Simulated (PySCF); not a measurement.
Ligand exchange on a metal centre used in film growth or etching (Sc N(CH3)2-Br). All species are isolated molecules in the gas phase. One relaxed conformer stands for each flexible species; it need not be the lowest.

Computed with TPSSh-D3(BJ)/def2-TZVP // PBE-D3(BJ)/def2-SVP (PySCF). All candidates: neutral, multiplicity 1. 

```
Item             Result
-------------  --------
HOMO           -7.93 eV
LUMO           -3.73 eV
HOMO–LUMO gap   4.20 eV
```

Question: Which member has these values?
A) [Sc(N(CH3)2)(Br)2]
B) [Sc(Br)3]
C) [Sc(N(CH3)2)3]
D) [Sc(N(CH3)2)2(Br)]

Answer: B, [Sc(Br)3]. The others give [Sc(N(CH3)2)3]: -4.95 eV, -1.38 eV, 3.57 eV; [Sc(N(CH3)2)(Br)2]: -6.40 eV, -2.75 eV, 3.65 eV; [Sc(N(CH3)2)2(Br)]: -5.63 eV, -1.94 eV, 3.70 eV
